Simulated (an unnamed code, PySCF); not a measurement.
C2H2, SMILES `[C]=C` (lower singlet) (charge 0, multiplicity 1). This singlet lies 2.06 eV below the relaxed triplet at the level B3LYP-D3(BJ)/def2-TZVP (PySCF).

Z-matrix (Å, degrees):
```
C
C 1 1.2908
H 1 1.0874 2 120.46
H 1 1.0874 3 119.08 2 -180.00
```
Charge 0, multiplicity 1.

Frozen-core energies in 6-31g from the unnamed code at a geometry from B3LYP-D3(BJ)/def2-TZVP; the HF reference has <S^2> = 0.00 (restricted, and unstable towards unrestricted orbitals) and the T1 diagnostic is 0.015.

| level | energy (Ha) | error against full CI (mHa) |
|---|---|---|
| HF | -76.73494 | 184.86 |
| MP2 | -76.88773 | 32.07 |
| CCSD | -76.91310 | 6.70 |
| CCSD(T) | -76.91874 | 1.07 |
| CCSDT | -76.91939 | 0.41 |
| CCSDT(Q) | -76.91975 | 0.05 |
| full CI | -76.91980 | 0.00 |
